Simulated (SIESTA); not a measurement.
Band structure of ZrBrN (P1, 6 atoms in the cell).

```
CELL_PARAMETERS angstrom
      3.61974     0.00000     0.00000
      0.00000     4.11929     0.00000
      0.00000     0.00000     9.02239
ATOMIC_POSITIONS crystal
  Zr 0.99452 0.48775 0.09433
  Zr 0.49275 0.00589 0.89976
  Br 0.98100 0.98537 0.66943
  Br 0.50911 0.51379 0.33459
  N  0.99881 0.99624 0.03194
  N  0.52381 0.51095 0.96995
```

Method of the run: GGA PBEsol, numerical atomic orbitals DZP, PseudoDojo PBEsol standard norm-conserving potentials (rewritten from UPF to PSML) in SIESTA.

Settings: XC.functional = GGA; XC.authors = PBEsol; potentials = PseudoDojo PBEsol standard; PAO.BasisSize = DZP; PAO.EnergyShift = 0.005 Ry; MeshCutoff = 400 Ry; kgrid.MonkhorstPack = 5 4 2; OccupationFunction = FD; ElectronicTemperature = 10 K; MaxSCFIterations = 150; SCF.Mixer.Method = Pulay; SCF.Mixer.Weight = 0.2; SCF.Mixer.History = 8; SCF.DM.Tolerance = 1.0E-04.

The starting cell comes from a database of computed structures (which also holds hypothetical and non-ambient phases and stackings), without a prior relaxation at this level. Its atoms were displaced at random from the sites of space group no. 59. Values carry the incompleteness of an atom-centred basis.

Task: Predict the gap along the standard path and the places of the band edges.

Result: The gap along the path is 1.73 eV, direct at Γ to within 0.01 eV.

Levels in eV from the top of the valence band on the path, bands 21 to 25:
```
point     21     22     23     24    25
-----  -----  -----  -----  -----  ----
Γ      -0.93  -0.88  -0.21   0.00  1.73
X      -1.03  -0.91  -0.79  -0.39  3.27
S      -1.62  -1.47  -1.31  -1.23  2.62
Y      -1.65  -1.45  -0.94  -0.44  2.69
Z      -0.82  -0.75  -0.32  -0.04  1.73
U      -1.04  -0.91  -0.79  -0.39  3.16
R      -1.55  -1.46  -1.30  -1.14  2.63
T      -1.11  -0.97  -0.92  -0.44  2.71
```

Higher empty bands are left out: an atom-centred basis made for the valence describes them poorly.
